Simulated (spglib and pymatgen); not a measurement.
Nb6PtAu: cubic, a = 5.2171 Å, b = 5.2171 Å, c = 5.2171 Å, α = 90.00°, β = 90.00°, γ = 90.00°.

Task: Compute d for (-1 2 3) and (233) and their interplanar angle.

Result: d(-1 2 3) = 1.394 Å, d(233) = 1.112 Å, angle between normals 42.2°; both lie in the zone [-3 9 -7].

Task: Compute d for (-2 3 0) and (-1 1 3) and their interplanar angle.

Result: d(-2 3 0) = 1.447 Å, d(-1 1 3) = 1.573 Å, angle between normals 65.3°; both lie in the zone [961].

Task: Compute d for (1 -1 0) and (-2 3 1) and their interplanar angle.

Result: d(1 -1 0) = 3.689 Å, d(-2 3 1) = 1.394 Å, angle between normals 160.9°; both lie in the zone [-1 -1 1].

Coordinates from mp-1220356 of the Materials Project (computed, not measured). Worked out with spglib and pymatgen to 0.01 Å.
